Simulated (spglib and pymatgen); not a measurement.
## V2B2Ir in Pnnm

Space group Pnnm (No. 58); a = 7.2126 Å, b = 9.2934 Å, c = 3.0724 Å, α = 90.00°, β = 90.00°, γ = 90.00°

```
atom  site  symmetry       x       y       z
----  ----  --------  ------  ------  ------
V       4g       ..m  0.3128  0.3670  0.0000
V       4g       ..m  0.0742  0.6391  0.0000
B       4g       ..m  0.6136  0.0400  0.0000
B       4g       ..m  0.6223  0.2314  0.0000
Ir      4g       ..m  0.1267  0.1043  0.0000
```

**Question.** Decompose the zone-centre vibrations into irreducible representations and say which are IR or Raman active.

**Answer.** Point group mmm, 20 atoms in the primitive cell, 60 modes. Γ = 10Ag + 10B1g + 5B2g + 5B3g + 5Au + 5B1u + 10B2u + 10B3u. Acoustic: B1u + B2u + B3u. IR active: 4B1u + 9B2u + 9B3u. Raman active: 10Ag + 10B1g + 5B2g + 5B3g. Silent: 5Au. (Labels as in phonopy's character tables, standard setting.)

Coordinates from mp-1189371 of the Materials Project (computed, not measured). (spglib and pymatgen; tolerance 0.01 Å.)
